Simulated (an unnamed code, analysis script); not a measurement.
# 1 ML Ni on Ta(001), 1 substrate layer: magnetic anisotropy by several levels

Which way do the moments of 1 ML Ni on Ta(001), 1 substrate layer point, and how firm is the answer?

Calculated with the unnamed code; PBE, PAW set soft_1.

This is a report of a sequence of runs, with most program output left out.

## (1) The starting structure

The cell holds 2 atoms: 1 Ta and 1 Ni. Its edges and angles: a = 3.303 Å, b = 3.303 Å, c = 15.294 Å, α = 90.0°, β = 90.0°, γ = 90.0°. Pseudomorphic film on a typed substrate lattice, hard-sphere layer spacings, 14 Å of vacuum. Vacuum lies along c.

## (2) Two spin channels first

A collinear run comes first: it shows whether moments survive, and how large they are.

input.yaml

```yaml
crystal:
  lattice:
    - [3.30256, 0.0, 0.0]
    - [0.0, 3.30256, 0.0]
    - [0.0, 0.0, 15.294495]
  atoms:
    - { symbol: Ta, position: [0.0, 0.0, 0.457681] }
    - { symbol: Ni, position: [0.5, 0.5, 0.542319], spin: 1.0 }
magnetization:
  spin_polarized: true
kpoints:
  mp_grid: { grid: [6, 6, 1] }
hamiltonian:
  xc: pbe
  pseudopotentials: { kind: paw, paw: { folder: soft_1 } }
scf:
  occupations: { method: fermi_dirac, width: 0.1 }
  max_iter: 120
  convergence: { dr2_threshold: 1.0e-08 }
  lower_state_search: "off"
```

Run with:

```console
dft run input.yaml --threads 4 --pin off --max-ram 8192MiB --backend cpu --events-out ev --progress --plain --runs-dir out
```

The job ended after 2.2 s (4 threads of AMD EPYC 9B45 (Zen 5), shared host; peak memory 0.45 GiB; 5.8 s of CPU time).

Spin moment in the atom's sphere by atom:

| atom | spin moment in the atom's sphere (μB) |
| --- | --- |
| Ta1 | 0.669 |
| Ni2 | 0.447 |

Tables count atoms from 1; parts of the log count from 0.

The run ends ferromagnetic, with a net moment of 1.85 μB a cell. Only this order was typed.

## (3) Mesh refined

Levels at the Fermi energy are partly filled, so moments and energy differences can hang on the k-mesh, and the state is solved again on a denser one.

input.yaml, the sections that differ from step 2:

```yaml
crystal:
  lattice:
    - [3.30256, 0.0, 0.0]
    - [0.0, 3.30256, 0.0]
    - [0.0, 0.0, 15.294495]
  atoms:
    - { symbol: Ta, position: [0.0, 0.0, 0.457681], spin: 0.67 }
    - { symbol: Ni, position: [0.5, 0.5, 0.542319], spin: 0.45 }
kpoints:
  mp_grid: { grid: [16, 16, 1] }
basis:
  ecutwfc: 420.0
checkpoint:
  read: start
  write: ck
  compress: false
  write_wavefunctions: false
  write_every: 100000
# magnetization, hamiltonian, scf: as in step 2
```

Wall time 2.1 s (4 threads); peak memory 0.61 GiB; 8 s of CPU time.

Spin moment in the atom's sphere by atom:

| atom | spin moment in the atom's sphere (μB) |
| --- | --- |
| Ta1 | 0.634 |
| Ni2 | 0.432 |

The run ends ferromagnetic, with a net moment of 1.78 μB a cell, against 1.85 μB on the first mesh.

The folder named start holds the saved collinear state.

## (4) Moments along the normal, mesh 11×11×1

Spin–orbit coupling ties the moments to the lattice. One self-consistent run is made for each direction, alike in all else, and the energies are subtracted.

input.yaml, the sections that differ from step 3:

```yaml
crystal:
  lattice:
    - [3.30256, 0.0, 0.0]
    - [0.0, 3.30256, 0.0]
    - [0.0, 0.0, 15.294495]
  atoms:
    - { symbol: Ta, position: [0.0, 0.0, 0.457681], spin: 0.63, spin_axis: [0.0, 0.0, 1.0] }
    - { symbol: Ni, position: [0.5, 0.5, 0.542319], spin: 0.43, spin_axis: [0.0, 0.0, 1.0] }
kpoints:
  mp_grid: { grid: [11, 11, 1] }
hamiltonian:
  xc: pbe
  noncollinear_xc: locally_collinear
  pseudopotentials: { kind: paw_fr, paw: { folder: soft_1 } }
magnetization:
  noncollinear: true
  spin_orbit: true
output:
  hubbard: { sites: [{ species: Ni, l: d }, { species: Ta, l: d }] }
# scf, basis: as in step 3
# checkpoint: removed
```

Run with:

```console
dft run input.yaml --threads 1 --pin off --max-ram 2048MiB --backend cpu --events-out ev --progress --plain --runs-dir out
```

It took 40 s on 1 thread; peak memory 0.76 GiB.

It ends ferromagnetic, with 0.593 μB on the largest site. The orbital moment of Ta no. 1 has a size of 0.12 μB.

Orbital moment of the d or f shell by atom:

| atom | x (μB) | y (μB) | z (μB) | size |
| --- | --- | --- | --- | --- |
| Ta1 | 0.000 | 0.000 | -0.124 | 0.124 |
| Ni2 | 0.000 | 0.000 | 0.054 | 0.054 |

## (5) Moments in plane, along a, mesh 11×11×1

input.yaml, the sections that differ from step 4:

```yaml
crystal:
  lattice:
    - [3.30256, 0.0, 0.0]
    - [0.0, 3.30256, 0.0]
    - [0.0, 0.0, 15.294495]
  atoms:
    - { symbol: Ta, position: [0.0, 0.0, 0.457681], spin: 0.63, spin_axis: [1.0, 0.0, 0.0] }
    - { symbol: Ni, position: [0.5, 0.5, 0.542319], spin: 0.43, spin_axis: [1.0, 0.0, 0.0] }
# kpoints, hamiltonian, scf, basis, magnetization, output: as in step 4
```

Wall time 88 s (1 thread); peak memory 1.1 GiB.

It ends ferromagnetic, with 0.595 μB on the largest site, -0.595 meV from the first direction. The orbital moment of Ta no. 1 has a size of 0.19 μB.

For the largest orbital moment of the d or f shell, step 4 gave 0.124 μB; this run, with direction in plane, along a, gives 0.188 μB (+52 %).

## (6) Moments in plane, across a, mesh 11×11×1

input.yaml, the sections that differ from step 5:

```yaml
crystal:
  lattice:
    - [3.30256, 0.0, 0.0]
    - [0.0, 3.30256, 0.0]
    - [0.0, 0.0, 15.294495]
  atoms:
    - { symbol: Ta, position: [0.0, 0.0, 0.457681], spin: 0.63, spin_axis: [0.0, 1.0, 0.0] }
    - { symbol: Ni, position: [0.5, 0.5, 0.542319], spin: 0.43, spin_axis: [0.0, 1.0, 0.0] }
# kpoints, hamiltonian, scf, basis, magnetization, output: as in step 5
```

Elapsed: 89 s, on 1 thread; peak memory 1.1 GiB.

It ends ferromagnetic, with 0.595 μB on the largest site, -0.595 meV from the first direction. The orbital moment of Ta no. 1 has a size of 0.19 μB.

Between step 4 and this run (direction in plane, across a) the value for the largest orbital moment of the d or f shell moves from 0.124 μB to 0.188 μB (+52 %).

## (7) Moments along the normal, mesh 16×16×1

The anisotropy is a small difference of large sums over k, so the mesh is changed to 16×16×1.

input.yaml, the sections that differ from step 6:

```yaml
crystal:
  lattice:
    - [3.30256, 0.0, 0.0]
    - [0.0, 3.30256, 0.0]
    - [0.0, 0.0, 15.294495]
  atoms:
    - { symbol: Ta, position: [0.0, 0.0, 0.457681], spin: 0.63, spin_axis: [0.0, 0.0, 1.0] }
    - { symbol: Ni, position: [0.5, 0.5, 0.542319], spin: 0.43, spin_axis: [0.0, 0.0, 1.0] }
kpoints:
  mp_grid: { grid: [16, 16, 1] }
# hamiltonian, scf, basis, magnetization, output: as in step 6
```

Elapsed: 1.8 min, on 1 thread; peak memory 0.95 GiB.

It ends ferromagnetic, with 0.589 μB on the largest site. The orbital moment of Ta no. 1 has a size of 0.12 μB.

## (8) Force theorem on 16×16×1

The force theorem adds spin–orbit coupling to the states of one collinear run, with charge and longitudinal magnetisation frozen, and gives all directions at once.

input.yaml, the sections that differ from step 7:

```yaml
crystal:
  lattice:
    - [3.30256, 0.0, 0.0]
    - [0.0, 3.30256, 0.0]
    - [0.0, 0.0, 15.294495]
  atoms:
    - { symbol: Ta, position: [0.0, 0.0, 0.457681], spin: 0.63 }
    - { symbol: Ni, position: [0.5, 0.5, 0.542319], spin: 0.43 }
magnetization:
  spin_polarized: true
hamiltonian:
  xc: pbe
  pseudopotentials: { kind: paw, paw: { folder: soft_1 } }
output:
  eigenstates:
    nscf_kmesh: { grid: [16, 16, 1] }
    top_band: c76
    magnetocrystalline_anisotropy:
      directions:
        - [0, 0, 1]
        - [1.0, 0.0, 0.0]
        - [0.0, 1.0, 0.0]
        - [0.707107, 0.0, 0.707107]
checkpoint:
  read: start
# kpoints, scf, basis: as in step 7
```

Run time: 73 s. Hardware: 1 thread; peak memory 0.94 GiB.

magnetocrystalline_anisotropy.tsv:

```text
# direction_x	direction_y	direction_z	energy_mev	energy_tetrahedra_mev	beyond_first_order_mev	atom_0_mev	atom_1_mev	spread_mev	spread_tetrahedra_mev	orbital_0_along_direction_mub	orbital_1_along_direction_mub
# format = dft-magnetocrystalline-anisotropy/3
# nscf_kmesh_grid = 16 16 1
# nscf_kmesh_shift = 0 0 0
# n_bands = 92
# occupation_method = fermi_dirac
# smearing_width_ev = 0.1
# xc_rung = gga
# a1_ang = 3.30256 0 0
# a2_ang = 0 3.30256 0
# a3_ang = 0 0 15.2945
# atom = 0 Ta 0 0 0.457681
# atom = 1 Ni 0.5 0.5 0.542319
# kernel_functional = own
# kernel_scale = 1.49733
# goldstone_residual = 0.156133
# bands_end_over_fermi_ev = 32.3639
# easy_direction_run = 2
# easy_direction_tetrahedra = 3
0	0	1	0	0	0.00812584	0	0	0	0	-0.10638	0.0531292
1	0	0	-0.186741	0.227839	0.012004	-0.341306	0.224697	0.791952	2.7517	-0.168579	0.0633097
0	1	0	-0.186741	0.227839	0.012004	-0.341306	0.224697	0.791952	2.7517	-0.168579	0.0633097
0.707107	0	0.707107	-0.0885766	-0.0228067	0.0188079	-0.16107	0.114371	0.488053	2.02069	-0.137624	0.0582346
```

## (9) Moments along the normal, mesh 22×22×1

The anisotropy is a small difference of large sums over k, so the mesh is changed to 22×22×1.

input.yaml, the sections that differ from step 8:

```yaml
crystal:
  lattice:
    - [3.30256, 0.0, 0.0]
    - [0.0, 3.30256, 0.0]
    - [0.0, 0.0, 15.294495]
  atoms:
    - { symbol: Ta, position: [0.0, 0.0, 0.457681], spin: 0.63, spin_axis: [0.0, 0.0, 1.0] }
    - { symbol: Ni, position: [0.5, 0.5, 0.542319], spin: 0.43, spin_axis: [0.0, 0.0, 1.0] }
kpoints:
  mp_grid: { grid: [22, 22, 1] }
hamiltonian:
  xc: pbe
  noncollinear_xc: locally_collinear
  pseudopotentials: { kind: paw_fr, paw: { folder: soft_1 } }
magnetization:
  noncollinear: true
  spin_orbit: true
output:
  hubbard: { sites: [{ species: Ni, l: d }, { species: Ta, l: d }] }
# scf, basis: as in step 8
# checkpoint: removed
```

It took 99 s on 1 thread; peak memory 1.2 GiB.

It ends ferromagnetic, with 0.589 μB on the largest site. The orbital moment of Ta no. 1 has a size of 0.12 μB.

## (10) Moments along the normal, mesh 28×28×1

The anisotropy is a small difference of large sums over k, so the mesh is changed to 28×28×1.

input.yaml, as its differences from that of step 9:

```diff
@@ -9,3 +9,3 @@
 kpoints:
-  mp_grid: { grid: [22, 22, 1] }
+  mp_grid: { grid: [28, 28, 1] }
 hamiltonian:
```

Run time: 2.9 min. Hardware: 1 thread; peak memory 1.5 GiB.

It ends ferromagnetic, with 0.589 μB on the largest site. The orbital moment of Ta no. 1 has a size of 0.12 μB.

The spin–orbit runs not shown (10) differ from those above in the direction alone.

## (11) Side runs that gave no result

| changed | outcome |
| --- | --- |
| none (memory cap of the command) | refused or stopped by the program |

## (12) The ladder

Moments typed tilted by 45 degrees turned away from that direction in at least one run, so that direction is left out.

Directions (Cartesian, up to a sign that does not matter): normal = (0, 0, 1); in plane, along a = (1, 0, 0); in plane, across a = (0, 1, 0).

Energies by direction:

| method | basis | mesh | smearing (eV) | E normal (meV/cell) | E in plane, along a (meV/cell) | E in plane, across a (meV/cell) | cost of the runs that converged (core minutes) |
| --- | --- | --- | --- | --- | --- | --- | --- |
| self-consistent | PAW set soft_1 | 11x11x1 | 0.1 | 0 | -0.595 | -0.595 | 5.684 |
| self-consistent | PAW set soft_1 | 16x16x1 | 0.1 | 0 | -0.6017 | -0.6016 | 11.57 |
| force theorem | PAW set soft_1 | 16x16x1 | 0.1 | 0 | -0.1867 | -0.1867 | 1.22 |
| self-consistent | PAW set soft_1 | 22x22x1 | 0.1 | 0 | -0.5972 | -0.5968 | 20.14 |
| self-consistent | PAW set soft_1 | 28x28x1 | 0.1 | 0 | -0.5961 | -0.5959 | 32.81 |

Atoms are numbered from 1 in the order of the input (the log counts from 0); those that repeat these sizes, with either sign, are left out. Spin and orbital moments of the d and f shells:

| method | basis | mesh | direction | atom | shell spin along it (μB) | orbital moment along it (μB) |
| --- | --- | --- | --- | --- | --- | --- |
| self-consistent | PAW set soft_1 | 11x11x1 | normal | Ta no. 1 | 1.102 | -0.1235 |
| self-consistent | PAW set soft_1 | 11x11x1 | normal | Ni no. 2 | 0.3674 | 0.0543 |
| self-consistent | PAW set soft_1 | 11x11x1 | in plane, along a | Ta no. 1 | 1.105 | -0.188 |
| self-consistent | PAW set soft_1 | 11x11x1 | in plane, along a | Ni no. 2 | 0.3674 | 0.059 |
| self-consistent | PAW set soft_1 | 11x11x1 | in plane, across a | Ta no. 1 | 1.105 | -0.188 |
| self-consistent | PAW set soft_1 | 11x11x1 | in plane, across a | Ni no. 2 | 0.3674 | 0.059 |
| self-consistent | PAW set soft_1 | 16x16x1 | normal | Ta no. 1 | 1.095 | -0.123 |
| self-consistent | PAW set soft_1 | 16x16x1 | normal | Ni no. 2 | 0.364 | 0.0538 |
| self-consistent | PAW set soft_1 | 16x16x1 | in plane, along a | Ta no. 1 | 1.097 | -0.1883 |
| self-consistent | PAW set soft_1 | 16x16x1 | in plane, along a | Ni no. 2 | 0.3637 | 0.0583 |
| self-consistent | PAW set soft_1 | 16x16x1 | in plane, across a | Ta no. 1 | 1.098 | -0.1883 |
| self-consistent | PAW set soft_1 | 16x16x1 | in plane, across a | Ni no. 2 | 0.3637 | 0.0583 |
| self-consistent | PAW set soft_1 | 22x22x1 | normal | Ta no. 1 | 1.095 | -0.1229 |
| self-consistent | PAW set soft_1 | 22x22x1 | normal | Ni no. 2 | 0.3636 | 0.0537 |
| self-consistent | PAW set soft_1 | 22x22x1 | in plane, along a | Ta no. 1 | 1.097 | -0.1883 |
| self-consistent | PAW set soft_1 | 22x22x1 | in plane, along a | Ni no. 2 | 0.3633 | 0.0584 |
| self-consistent | PAW set soft_1 | 22x22x1 | in plane, across a | Ta no. 1 | 1.097 | -0.1883 |
| self-consistent | PAW set soft_1 | 22x22x1 | in plane, across a | Ni no. 2 | 0.3633 | 0.0584 |
| self-consistent | PAW set soft_1 | 28x28x1 | normal | Ta no. 1 | 1.095 | -0.123 |
| self-consistent | PAW set soft_1 | 28x28x1 | normal | Ni no. 2 | 0.3637 | 0.0537 |
| self-consistent | PAW set soft_1 | 28x28x1 | in plane, along a | Ta no. 1 | 1.097 | -0.1883 |
| self-consistent | PAW set soft_1 | 28x28x1 | in plane, along a | Ni no. 2 | 0.3634 | 0.0584 |
| self-consistent | PAW set soft_1 | 28x28x1 | in plane, across a | Ta no. 1 | 1.097 | -0.1883 |
| self-consistent | PAW set soft_1 | 28x28x1 | in plane, across a | Ni no. 2 | 0.3634 | 0.0584 |

## (13) What came out

* easy direction among those tried, spin–orbit part: in plane, along a and in plane, across a (alike)
* hardest less easiest direction, mesh 28x28x1: 0.596 meV a cell of 2 atoms
* orbital moment of Ta no. 1 along its axis, moments in plane, along a: -0.188 μB

What this shows: The easy direction among those tried is in plane, along a and in plane, across a, by 0.596 meV a cell against the hardest one tried, on the mesh 28x28x1. All levels agree on the spin–orbit part's easy direction. E(in plane, along a) − E(normal) runs from -0.602 to -0.187 meV over the levels, while their cost spans 1.2 to 33 core minutes. The size of the anisotropy is not settled between the levels. These are free energies at a smearing of 0.1 eV; extrapolated to zero smearing, E(normal) − E(in plane, along a) on the finest mesh is 0.526 meV in place of 0.596. Summed by tetrahedra, the force-theorem run gives 0.228 meV for E(in plane, along a) − E(normal) in place of -0.187, so the result still hangs on the treatment of the Fermi surface. The two directions in the plane give one energy. In some runs the magnetisation had not met its own threshold when the density had. On Ta no. 1 the orbital moment's part along the typed axis, for moments in plane, along a, is opposed to the spin, 17 % of it. Magnetic dipole terms are not in these energies. Point dipoles of the size of the site spins add -0.0090 meV for «in plane, along a» and -0.0090 meV for «in plane, across a» against «normal», which leaves the lowest direction as it is. All of this holds for the ferromagnetic order, the only one run; whether the real compound orders so is not tested. Energies are free energies at a smearing of 0.1 eV, and with partly filled levels differences shift, at times strongly, as the smearing goes to zero. The cell was taken as built, with atoms unrelaxed. In doubt: the program's search for lower states was switched off, so a lower magnetic state than those reached may exist.

[Logs and program files are shortened in this print: banners, set-up blocks, solver, clock and traceback lines can be left out without a mark of their own.]

[Logs are printed without paths, hosts, clocks, repeated set-up lines and the standing remarks that a program may print on its own settings, such as how far it seeks lower states.]

[Hosts, paths, dates, database ids (printed as entryN), source tags and the programs' standing remarks are cut or masked in the printed files.]
